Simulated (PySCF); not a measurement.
Gas-phase reaction: AlCl + 2 Cl → AlCl3

Energies from PySCF (xtb for GFN2), thermal terms from the rigid-rotor harmonic-oscillator model, ideal gas at 1 bar. 'Table' is the NASA 1993 thermochemical table (part measured, part estimated). After a fit of one offset per element over all species, the range-separated, M06-2X, PBE0/def2-QZVP and CCSD(T)/def2-TZVPP enthalpies, where run, lie to one side of the table for AlCl (-22 kJ/mol): a fault of the table's entry, another state or a shared error of the levels is possible; this was not checked at source. † marks an energy on the PBE0/def2-TZVP geometry and frequencies; other levels use their own. Open shells (unrestricted): Cl (multiplicity 2, electronic degeneracy 6); the rest are closed-shell singlets. GFN2 has no spin-polarisation term. Spin-orbit splitting is ignored; it lowers the true energy and changes the entropy of Cl. B3LYP is the form with VWN-RPA correlation. The harmonic model lacks anharmonicity and excited electronic states, which grow with temperature; levels with a mode under 35 cm⁻¹ are left out. The table's entry may be an old estimate for AlCl, AlCl3 (not checked at source).

log10 K (1 bar standard state):

| T (K) | table | B3LYP/def2-TZVP† | BLYP/def2-TZVP† | GFN2-xTB | HF/def2-TZVP† |
|---|---|---|---|---|---|
| 500 | 68.3 | 63.9 | 62.1 | 77.4 | 52.5 |
| 600 | 54.7 | 51.1 | 49.6 | 62.3 | 41.5 |
| 1400 | 16.1 | 14.4 | 13.8 | 19.4 | 10.3 |
| 2000 | 7.4 | 6.2 | 5.7 | 9.8 | 3.3 |
| 2500 | 3.3 | 2.4 | 2.0 | 5.3 | 0.1 |
Ten kJ in ΔG° is worth 1.04 decades in K at 500 K and 0.21 at 2500 K.
